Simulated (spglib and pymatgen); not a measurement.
## LaNiSn2 structure problem

```
CELL_PARAMETERS angstrom
      2.26635    -9.14053     0.00000
      2.26635     9.14053     0.00000
      0.00000     0.00000     4.55083
ATOMIC_POSITIONS crystal
  La 0.89025 0.10975 0.75000
  La 0.10975 0.89025 0.25000
  Ni 0.68295 0.31705 0.75000
  Ni 0.31705 0.68295 0.25000
  Sn 0.54715 0.45285 0.75000
  Sn 0.45285 0.54715 0.25000
  Sn 0.25057 0.74943 0.75000
  Sn 0.74943 0.25057 0.25000
```

Compute the reciprocal basis b1, b2, b3 (a_i·b_j = 2π δ_ij).

rows in 1/Å:
```
 1.3862  -0.3437   0.0000
 1.3862   0.3437   0.0000
 0.0000   0.0000   1.3807
```

Zone volume 1.316 Å⁻³.

Reduce the Γ-centred 5×5×5 Monkhorst–Pack mesh by symmetry and time reversal: how many points are left?

27 of 125.

Structure: Materials Project mp-1084757, relaxed with DFT. By spglib and pymatgen, symprec 0.01 Å.
